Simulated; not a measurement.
Input and output of a self-consistent single point for a (100) slab of ZnF2 (cut from a parent of space group no. 136; 12 atoms in the cell) (unnamed code).

Level of theory: PBE (plane waves, PAW; the unnamed code).

```
CELL_PARAMETERS angstrom
      4.67650     0.00000     0.00000
      0.00000     3.11435     0.00000
      0.00000     0.00000    22.85719
ATOMIC_POSITIONS crystal
  Zn 0.00000 0.00000 0.44885
  Zn 0.50000 0.50000 0.34655
  F  0.30300 0.00000 0.30625
  F  0.19700 0.50000 0.40854
  F  0.80300 0.50000 0.48916
  F  0.69700 0.00000 0.38686
  Zn 0.00000 0.00000 0.65345
  Zn 0.50000 0.50000 0.55115
  F  0.30300 0.00000 0.51084
  F  0.19700 0.50000 0.61314
  F  0.80300 0.50000 0.69375
  F  0.69700 0.00000 0.59145
```

Reference input (self-consistent single point, DFT, PBE, plane waves, default PAW files): basis.ecutwfc = 420 eV; kpoints.mp_grid.grid = 3 5 1; hamiltonian.xc = pbe; hamiltonian.pseudopotentials = {kind: paw} (the program's default PAW files); scf.occupations.method = fermi_dirac; scf.occupations.width = 0.01 eV. This run's input differs from it in these lines:

Input for the unnamed code:
```diff
@@ -20,3 +20,3 @@
 basis:
-  ecutwfc: 420.0
+  ecutwfc: 505.0
 kpoints:
```

Log, with long lists cut:

```
SCF iter   1: F=—  HF=-19747.203600 eV  |F-HF|=—  |Δ(HF+E_count)|=         —  Δρ=1.48e-3  dr2=9.16e-3  ethr=1.77e-3  ⟨swp⟩=7.0  Hψ=1701  notcnv=0  defer=5
all-band conjugate gradients solve this SCF's bands
preconditioner: auto → Resta (q_TF=auto, 2.247 Å⁻¹)
SCF iter   2: F=—  HF=-19747.209742 eV  |F-HF|=—  |Δ(HF+E_count)|=   6.14e-3  Δρ=1.05e-3  dr2=3.54e-3  ethr=8.81e-6  ⟨swp⟩=3.0  Hψ=800  notcnv=0  defer=48
   [... lines left out ...]
SCF iter   5: F=—  HF=-19747.209374 eV  |F-HF|=—  |Δ(HF+E_count)|=   2.83e-4  Δρ=6.80e-5  dr2=1.05e-5  ethr=6.32e-8  ⟨swp⟩=2.0  Hψ=646  notcnv=0  defer=48
SCF iter   6: F=—  HF=-19747.209375 eV  |F-HF|=—  |Δ(HF+E_count)|=   1.27e-6  Δρ=2.51e-5  dr2=1.47e-6  ethr=1.00e-8  ⟨swp⟩=2.0  Hψ=594  notcnv=0  defer=48
SCF iter   7: F=—  HF=-19747.209376 eV  |F-HF|=—  |Δ(HF+E_count)|=   3.50e-7  Δρ=1.22e-5  dr2=3.08e-7  ethr=1.42e-9  ⟨swp⟩=2.0  Hψ=645  notcnv=0  defer=48
SCF iter   8: F=-19747.209376 eV  HF=-19747.209376 eV  |F-HF|=4.04e-8  |Δ(HF+E_count)|=   1.17e-7  Δρ=2.38e-6  dr2=1.14e-8  ethr=9.62e-11  ⟨swp⟩=15.0  Hψ=2198  notcnv=0
SCF 1 converged in 8 iterations: F = -19747.209376 eV  dr2 = 1.14e-8
Free energy (F): -19747.209376 eV
Internal energy: -19747.209376 eV  (E = F + TS)
E sigma→0 (E₀):  -19747.209376 eV
Fermi energy:    -1.565812 eV
--- Forces (eV/Å), atoms counted from 1 ---
  atom   1  Zn     0.14952917     0.00000000    -0.02372322
  atom   2  Zn    -1.02412303    -0.00000000    -0.73865787
  atom   3  F      0.86266137    -0.00000000     0.22522287
  atom   4  F     -0.09703213     0.00000000     0.17435003
  atom   5  F     -0.03477970     0.00000000    -0.00301547
  atom   6  F      0.14373312     0.00000000    -0.38246175
  atom   7  Zn    -1.02412303    -0.00000000     0.73865787
  atom   8  Zn     0.14952917     0.00000000     0.02372322
  atom   9  F     -0.03477970     0.00000000     0.00301547
   [... lines left out ...]
  atom  12  F     -0.09703213     0.00000000    -0.17435003
--- Stress (GPa, compression-positive) ---
        1.844836       0.000000      -0.000000
        0.000000       0.864018       0.000000
       -0.000000       0.000000       2.162443
  P = ⅓ Tr σ = 1.6238 GPa (16.238 kbar)
  The stress holds the Pulay correction. Without it, at fixed plane waves, as pw.x and ABINIT print it: P = 1.6082 GPa
```

The run converged in 8 iterations. Against the reference run the free energy goes down by 4.7 meV/atom, the largest force stays at 1.263 eV/Å and the gap on the mesh moves little (3.628 to 3.630 eV).

The starting cell has typed, rounded lattice constants, without a prior relaxation at this level. The slab is cut from that crystal, and its faces are unrelaxed. Its lattice was rescaled by up to half a per cent. Spin polarisation is off, though cut faces can carry moments; a gap of a slab can lie between surface states. Forces in this geometry exceed 1 eV/Å.
